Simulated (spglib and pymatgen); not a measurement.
Space group P4/mmm (No. 123); a = b = 3.7376 Å, c = 5.4109 Å, α = β = γ = 90.00°

| atom | site | symmetry | x | y | z |
|---|---|---|---|---|---|
| Na | 1a | 4/mmm | 0.0000 | 0.0000 | 0.0000 |
| Er | 1d | 4/mmm | 0.5000 | 0.5000 | 0.5000 |
| F | 4i | 2mm. | 0.0000 | 0.5000 | 0.2687 |

The cell is strained by +3 % along [111]; perpendicular directions and fractional coordinates are kept.

### Question
Give the symmetry of the changed crystal and its independent sites.

### Answer
Monoclinic, point group 2/m (order 4, from 16), Pearson symbol mS12. Sites in one of the equivalent settings:

Space group C2/m (No. 12); a = 5.364 Å, b = 5.286 Å, c = 5.495 Å, α = γ = 90.00°, β = 91.69°

```csv
atom,site,symmetry,x,y,z
Na,2a,2/m,0.0000,0.0000,0.0000
Er,2d,2/m,0.0000,0.5000,0.5000
F,8j,1,0.2500,0.2500,0.2687
```

Structure: Materials Project mp-1221036, relaxed with DFT. Analysis: spglib and pymatgen, 0.01 Å.
